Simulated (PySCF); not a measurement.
Gas-phase reaction: 2 NH2 + 3 SnCl2 = SnH2 + 2 SnCl3 + N2H2

Method: PySCF energies plus ideal-gas RRHO corrections (1 bar). † marks an energy on the PBE0/def2-TZVP geometry and frequencies; other levels use their own. MP2 freezes the core. Open shells (unrestricted): NH2 (multiplicity 2), SnCl3 (multiplicity 2); the rest are closed-shell singlets. Sn: scalar-relativistic def2 core potential, no spin-orbit coupling. SnH2, SnCl3: computed as isolated molecules; such fragments, hydroxides, amides, oligomers or adducts are transient or little studied in the gas. MP2 isn't extrapolated to the basis-set limit.

MP2/def2-TZVPP† gives ΔH°(298 K) = 176 kJ.

Problem. What do MP2/def2-SVP†, HF/def2-TZVP†, PBE0/def2-TZVP give?

Solution. MP2/def2-SVP†: 96 kJ; HF/def2-TZVP†: 258 kJ; PBE0/def2-TZVP: 167 kJ. For scale, ΔH°(298 K) is 176 kJ at this level, 147 kJ at ωB97M-V/def2-TZVP†, and runs from 50 to 258 kJ over the 17 levels computed.
